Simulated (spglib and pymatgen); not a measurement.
Film: MnBr2, Fd-3m, origin choice 1 (No. 227), a = b = c = 10.9611 Å, α = β = γ = 90.00°.

Substrate: InP, F-43m (No. 216), a = b = c = 5.9039 Å, α = β = γ = 90.00°; face (001).

### Question
Find a small coincidence cell for low-index faces of MnBr2 on InP (001), and its misfit.

### Answer
Several could match; the one computed here: lattice matching after Zur and McGill, cells up to 250 Å², about 3 % in length and 1 % in angle, strain as put on the film; geometry alone, chemistry at the interface ignored.

```json
[
 {"film face": "(001)", "film meshes": "4", "substrate meshes": "13", "area (Å²)": "226.6", "side 1 (Å)": "15.05", "side 2 (Å)": "15.05", "angle (°)": "90.0", "strain 1 (%)": "-2.9", "strain 2 (%)": "-2.9"},
 {"film face": "(110)", "film meshes": "none", "substrate meshes": "–", "area (Å²)": "–", "side 1 (Å)": "–", "side 2 (Å)": "–", "angle (°)": "–", "strain 1 (%)": "–", "strain 2 (%)": "–"},
 {"film face": "(111)", "film meshes": "none", "substrate meshes": "–", "area (Å²)": "–", "side 1 (Å)": "–", "side 2 (Å)": "–", "angle (°)": "–", "strain 1 (%)": "–", "strain 2 (%)": "–"},
 {"film face": "(211)", "film meshes": "none", "substrate meshes": "–", "area (Å²)": "–", "side 1 (Å)": "–", "side 2 (Å)": "–", "angle (°)": "–", "strain 1 (%)": "–", "strain 2 (%)": "–"}
]
```

InP: The structure is the DFT-relaxed one (GGA, GGA+U or r2SCAN) of Materials Project entry mp-20351.

Coordinates from mp-571084 of the Materials Project (computed, not measured). Analysis: spglib and pymatgen, 0.01 Å.
